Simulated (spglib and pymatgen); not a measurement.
Simulated powder pattern, Cu Kα, λ = 1.54184 Å (kinematic, ideal powder, no thermal factors, no anomalous dispersion; the 14 strongest lines at most, above 1 %, up to 2θ = 90°):

```csv
2θ (°),I/Imax (%)
23.95,19
32.01,100
32.41,35
44.57,18
45.31,7.3
46.48,26
56.80,15
57.55,37
58.79,6.7
66.94,8.8
67.85,7.8
76.99,7.7
77.21,6.3
78.07,6.0
```

Problem. Pick the candidate that matches the pattern.
A. Sm2CuO4, I4/mmm (No. 139), a = b = 3.9072 Å, c = 12.0076 Å, α = β = γ = 90.00°
B. Sm2SO2, P-3m1 (No. 164), a = b = 3.9031 Å, c = 6.7336 Å, α = β = 90.00°, γ = 120.00°
C. Sm2SbO2, I4/mmm (No. 139), a = b = 3.9259 Å, c = 13.5786 Å, α = β = γ = 90.00°
D. Sm(CuO2)2, C2/c (No. 15), a = 8.0120 Å, b = 9.6407 Å, c = 5.6892 Å, α = γ = 90.00°, β = 133.92°

Solution. A, Sm2CuO4, I4/mmm (No. 139), a = b = 3.9072 Å, c = 12.0076 Å, α = β = γ = 90.00°

Other candidates: Sm2SbO2, DFT-relaxed, Materials Project mp-1219180; Sm(CuO2)2, DFT-relaxed, Materials Project mp-9417; Sm2SO2, DFT-relaxed, Materials Project mp-5598.

Structure: Materials Project mp-4210, relaxed with DFT. By spglib and pymatgen, symprec 0.01 Å.
